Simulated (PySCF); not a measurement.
Gas-phase reaction: GeO2 + 4 OH ⇌ Ge(OH)4 + O2

Energies from PySCF, thermal terms from the rigid-rotor harmonic-oscillator model, ideal gas at 1 bar. † marks an energy on the PBE0/def2-TZVP geometry and frequencies; other levels use their own. MP2 and CCSD(T) freeze the core. Open shells (unrestricted): OH (multiplicity 2), O2 (multiplicity 3); the rest are closed-shell singlets. Spin-orbit splitting is ignored; it lowers the true energy and changes the entropy of OH. Ge: all electrons, no relativistic terms. GeO2, Ge(OH)4: computed as isolated molecules; such fragments, hydroxides, amides, oligomers or adducts are transient or little studied in the gas. MP2 isn't extrapolated to the basis-set limit. CCSD(T) isn't extrapolated to the basis-set limit. Warning, large T1 diagnostic: GeO2 (CCSD(T)/def2-TZVPP†).

```json
[
 {"level": "BLYP/def2-TZVP†", "ΔH°(298 K), kJ": "?"},
 {"level": "CCSD(T)/def2-TZVPP†", "ΔH°(298 K), kJ": "-1064"},
 {"level": "HF/def2-TZVP†", "ΔH°(298 K), kJ": "-818"},
 {"level": "M06-2X/def2-TZVP†", "ΔH°(298 K), kJ": "-1156"},
 {"level": "MP2/def2-TZVPP†", "ΔH°(298 K), kJ": "-1122"},
 {"level": "PBE/def2-SVP", "ΔH°(298 K), kJ": "?"},
 {"level": "PBE/def2-TZVP†", "ΔH°(298 K), kJ": "-1085"},
 {"level": "PBE0/def2-QZVP†", "ΔH°(298 K), kJ": "?"},
 {"level": "ωB97M-V/def2-TZVP†", "ΔH°(298 K), kJ": "?"}
]
```

### Question
Complete the blanks.

### Answer

- BLYP/def2-TZVP†, ΔH°(298 K), kJ: -1003
- PBE/def2-SVP, ΔH°(298 K), kJ: -1153
- PBE0/def2-QZVP†, ΔH°(298 K), kJ: -1076
- ωB97M-V/def2-TZVP†, ΔH°(298 K), kJ: -1103
